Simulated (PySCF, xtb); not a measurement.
Homolysis of single bonds, series SiH2(OH)-X. Isolated molecules, 0 K electronic values unless said otherwise. One relaxed conformer stands for each flexible species; it need not be the lowest. Strings in code marks are SMILES.

Quantity: homolytic bond dissociation enthalpy at 298 K (no spin–orbit term), in kcal/mol. Thermal and zero-point terms are GFN2-xTB rigid-rotor harmonic values (xtb).

Level 1: PBE0-D4/def2-TZVP (PySCF)
Level 2: B3LYP/6-31G* // PBE0-D4/def2-TZVP (PySCF)
Level 3: BP86/6-31G* // PBE0-D4/def2-TZVP (PySCF)
Level 4: PBE/6-31G* // PBE0-D4/def2-TZVP (PySCF)

| species | level 2 | level 3 | level 4 |
|---|---|---|---|
| Si–O bond of `O=C[SiH2]O` (O–C–Si–O torsion 0°, C–Si–O–H torsion 0°), giving `O=C[SiH2]` and `[OH]` | 114.5 | 114.8 | 115.9 |
| C–Si bond of `C[SiH2]O` (C–Si–O–H torsion 70°), giving `O[SiH2]` and `[CH3]` | 88.4 | 89.0 | 90.8 |
| C–Si bond of `CC[SiH2]O` (C–C–Si–O torsion -58°, C–Si–O–H torsion -73°), giving `O[SiH2]` and `[CH2]C` | 82.5 | 82.8 | 84.7 |
| C–Si bond of `N#C[SiH2]O`, giving `O[SiH2]` and `[C]#N` | 124.5 | 120.6 | 121.6 |
| C–O bond of `CO[SiH2]O` (C–O–Si–O torsion 66°, O–Si–O–H torsion 69°), giving `[CH3]` and `[O][SiH2]O` (O–Si–O–H torsion 179°) | 90.4 | 92.2 | 94.3 |
| Si–O bond of `O=C(O)[SiH2]O`, giving `O=C(O)[SiH2]` and `[OH]` | 117.5 | 118.5 | 119.5 |
| C–Si bond of `CC(=O)[SiH2]O` (O–C–Si–O torsion 0°, C–Si–O–H torsion 0°), giving `C[C]=O` and `O[SiH2]` | 72.8 | 73.2 | 74.9 |
| Si–O bond of `N#C[SiH2]O`, giving `N#C[SiH2]` and `[OH]` | 116.4 | 117.5 | 118.4 |

### Question
What does level 1 give for each?

### Answer

- Si–O bond of `O=C[SiH2]O` (O–C–Si–O torsion 0°, C–Si–O–H torsion 0°), giving `O=C[SiH2]` and `[OH]`: 117.9
- C–Si bond of `C[SiH2]O` (C–Si–O–H torsion 70°), giving `O[SiH2]` and `[CH3]`: 90.1
- C–Si bond of `CC[SiH2]O` (C–C–Si–O torsion -58°, C–Si–O–H torsion -73°), giving `O[SiH2]` and `[CH2]C`: 85.0
- C–Si bond of `N#C[SiH2]O`, giving `O[SiH2]` and `[C]#N`: 126.4
- C–O bond of `CO[SiH2]O` (C–O–Si–O torsion 66°, O–Si–O–H torsion 69°), giving `[CH3]` and `[O][SiH2]O` (O–Si–O–H torsion 179°): 91.6
- Si–O bond of `O=C(O)[SiH2]O`, giving `O=C(O)[SiH2]` and `[OH]`: 120.7
- C–Si bond of `CC(=O)[SiH2]O` (O–C–Si–O torsion 0°, C–Si–O–H torsion 0°), giving `C[C]=O` and `O[SiH2]`: 73.4
- Si–O bond of `N#C[SiH2]O`, giving `N#C[SiH2]` and `[OH]`: 120.0
